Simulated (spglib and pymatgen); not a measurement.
```
CELL_PARAMETERS angstrom
     -4.77694     4.85961     5.00580
      4.77694    -4.85961     5.00580
      4.77694     4.85961    -5.00580
ATOMIC_POSITIONS crystal
  Y  0.94063 0.22809 0.71254
  Y  0.05937 0.77191 0.28746
  Y  0.51555 0.22809 0.28746
  Y  0.48445 0.77191 0.71254
  Y  0.68526 0.28958 0.97484
  Y  0.31474 0.71042 0.02516
  Y  0.31474 0.28958 0.60432
  Y  0.68526 0.71042 0.39568
  Y  0.81752 0.61673 0.79921
  Y  0.18248 0.38327 0.20079
  Y  0.81752 0.01831 0.20079
  Y  0.18248 0.98169 0.79921
  In 0.00000 0.50000 0.50000
  In 0.50000 0.00000 0.50000
  Co 0.88482 0.00000 0.88482
  Co 0.11518 0.00000 0.11518
  Co 0.60796 0.60796 0.00000
  Co 0.39204 0.39204 0.00000
```

Q: Give the reciprocal lattice vectors (with 2π) and the volume of the Brillouin zone.

A: rows in 1/Å:
```
0.0000  0.6465  0.6276
0.6577  0.0000  0.6276
0.6577  0.6465  0.0000
```

Zone volume 0.5336 Å⁻³.

Q: How many irreducible k-points remain of a Γ-centred 6×6×6 mesh, with time reversal?

A: 46 of 216.

Q: Which high-symmetry points and path would a band plot use?

A: One answer among several that fit: the path of Hinuma et al. (seekpath, lattice type oI1): Γ–X, X–F_2, Σ_0–Γ, Γ–Y_0, U_0–X, Γ–R, R–W, W–S, S–Γ, Γ–T, T–W.

| point | k1 | k2 | k3 |
|---|---|---|---|
| Γ | 0.0000 | 0.0000 | 0.0000 |
| X | 0.5000 | 0.5000 | -0.5000 |
| F_2 | 0.4777 | 0.5223 | -0.4777 |
| Σ_0 | -0.4777 | 0.4777 | 0.4777 |
| Y_0 | 0.4856 | -0.4856 | 0.4856 |
| U_0 | 0.5144 | 0.4856 | -0.4856 |
| R | 0.0000 | 0.5000 | 0.0000 |
| W | 0.2500 | 0.2500 | 0.2500 |
| S | 0.5000 | 0.0000 | 0.0000 |
| T | 0.0000 | 0.0000 | 0.5000 |

The structure is the DFT-relaxed one (GGA, GGA+U or r2SCAN) of Materials Project entry mp-1207941. (spglib and pymatgen; tolerance 0.01 Å.)
